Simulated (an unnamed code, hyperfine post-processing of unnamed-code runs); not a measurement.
# From spin density to shift: 7Li in NaLiVO2F2

A spin-polarised calculation (DFT, PBEsol+U, plane-wave PAW, default files (PAW set soft_2), collinear spin, scalar-relativistic; the unnamed code) with all V moments parallel (S = 0.5 each) puts a spin density ρ↑ − ρ↓ of -0.007424 e/Å³, counted along the moments, at one Li nucleus (3 V through links of 93 to 102° (2) and 106° (2)). Take g = 2, spin-only moments and Θ = 0 K (a pure Curie law); γ/2π of 7Li is 16.5483 MHz/T.

**Task.** Find the contact field, the hyperfine constant and the contact shift at 330 K and 380 K, supposing that the crystal is a paramagnet with these local moments at both.

1. A spin density ρ_s carries a moment density μB ρ_s, and the contact field is B_c = (2μ₀/3) μB ρ_s. For 1 e/Å³ that is 7.769 T, so B_c = -0.05768 T.

2. With H = A S·I summed over the ions, A = γB_c/(2πS) = 16.5483 × −0.05768 / 0.5 = -1.91 MHz.

3. In a field B0 the paramagnet reaches only a fraction of saturation, M/M_sat = g μB (S + 1) B0 / [3 k_B (T − Θ)]. At 330 K this is 2.0355e-03 per tesla, or 2.38 % at 11.7 T.

4. The shift is that fraction of B_c over B0, so B0 drops out: δ = -0.05768 × 2.0355e-03 × 10⁶ = -117 ppm at 330 K.

5. At 380 K it scales by (330 − Θ)/(380 − Θ) = 0.868, to -102 ppm.

6. The sign says that the spin at the nucleus is opposite to the V moments, as where spin polarisation outweighs delocalisation. Over this level and the 2 others of the session's ladder with the same moment and an open gap (any hybrids aside), the field runs from -0.0623 to -0.0381 T. Spin flips in this cell gave a rough Θ of -45 K, not relied on, which would scale the first shift by 0.88. Orbital and pseudocontact parts are not included.

Measured cost of this study's runs, whether or not they are used above (unnamed code, NaLiVO2F2, 28 atoms, k-mesh 4×4×3), all on 4 threads of Intel Xeon 6975P-C (Granite Rapids), shared host:

| run | level | charge | cutoff | runs | wall time |
| --- | --- | --- | --- | --- | --- |
| relaxation of atoms and fields at the nuclei | PBEsol+U, spin-polarised | 0 | 420 eV | 1 | 3 min |
| SCF and fields at the nuclei | PBEsol+U, spin-polarised | 0 | 420 eV | 3 | 57 s to 1.8 min each |
| SCF and fields at the nuclei | r2SCAN, spin-polarised | 0 | 500 eV | 1 | 2 min |
| SCF and fields at the nuclei (altered settings) | PBEsol+U, spin-polarised | +1 | 420 eV | 1 | 89 s |

[Hosts, paths, dates, database ids (printed as entryN), source tags and the programs' standing remarks are cut or masked in the printed files.]
